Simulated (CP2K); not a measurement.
## Convergence study of shifted k-point meshes for CdS (P3m1, 4 atoms in the cell)

```xyz
4
Lattice="4.1524 0.0000 0.0000 -2.0762 3.5961 0.0000 0.0000 0.0000 6.7402" Properties=species:S:1:pos:R:3 pbc="T T T"
Cd     2.0762     1.1987     3.4201
Cd     0.0000     2.3974     0.0000
S      2.0762     1.1987     5.9111
S      0.0000     2.3974     2.5410
```

Method of the run: PBEsol, GPW, DZVP-MOLOPT-SR-GTH basis, GTH-PBE potentials (GTH_POTENTIALS) (CP2K 2026.2).

Base settings: CUTOFF = 500 Ry; REL_CUTOFF = 40 Ry; SMEAR/METHOD = FERMI_DIRAC; ELECTRONIC_TEMPERATURE = 232.09 K; KPOINTS/SCHEME = MONKHORST-PACK 3 3 2; GAMMA_CENTERED = T; XC_FUNCTIONAL = PBE:PBESOL; Cd/BASIS_SET = DZVP-MOLOPT-SR-GTH-q12; Cd/POTENTIAL = GTH-PBE-q12; S/BASIS_SET = DZVP-MOLOPT-SR-GTH-q6.

In this ladder: GAMMA_CENTERED = default.

Only quantities that move along the ladder and can be compared are tabulated.

The starting cell has typed, rounded lattice constants, without a prior relaxation at this level. Its lattice was rescaled by up to half a per cent. One atom was moved a little off its site on purpose. Values carry the incompleteness of an atom-centred basis. The potentials were made for another functional than the one used.

```tsv
KPOINTS/SCHEME	free energy less the last step's (meV/atom)	pressure (GPa)	largest difference of a force vector from the last step's (eV/Å)
MACDONALD 2 2 1 0 0 0.5	-17.57	0.37	0.261
MONKHORST-PACK 2 2 2	-62.35	0.12	0.242
MACDONALD 3 3 2 0.1666666667 0.1666666667 0	-12.26	0.44	0.047
MONKHORST-PACK 4 4 2	-2.50	0.54	0.013
MACDONALD 4 4 3 0 0 0.1666666667	-3.11	0.52	0.012
MACDONALD 5 5 3 0.1 0.1 0.1666666667	-1.07	0.54	0.003
MACDONALD 6 6 3 0 0 0.1666666667	-0.58	0.55	0.001
MACDONALD 7 7 4 0.07142857143 0.07142857143 0	-0.12	0.55	0.000
MONKHORST-PACK 8 8 4	-0.07	0.55	0.000
MACDONALD 9 9 5 0.05555555556 0.05555555556 0.1	-0.03	0.55	0.000
MACDONALD 10 10 5 0 0 0.1	-0.02	0.55	0.000
MACDONALD 11 11 6 0.04545454545 0.04545454545 0	-0.01	0.55	0.000
MACDONALD 12 12 7 0 0 0.07142857143	0.00	0.55	0.000
MACDONALD 15 15 8 0.03333333333 0.03333333333 0	0.00	0.55	0.000
MONKHORST-PACK 18 18 10	0.00	0.55	0.000
```

Coarsest KPOINTS/SCHEME that holds the pressure within 0.2 GPa of the last step, with all finer ones: MACDONALD 3 3 2 0.1666666667 0.1666666667 0; the step before is off by 0.43 GPa.

Coarsest KPOINTS/SCHEME that holds the free energy within 5 meV/atom of the last step, with all finer ones: MONKHORST-PACK 4 4 2; the step before is off by 12 meV/atom.

Coarsest KPOINTS/SCHEME that holds the forces within 0.01 eV/Å of the last step, with all finer ones: MACDONALD 5 5 3 0.1 0.1 0.1666666667; the step before is off by 0.012 eV/Å.
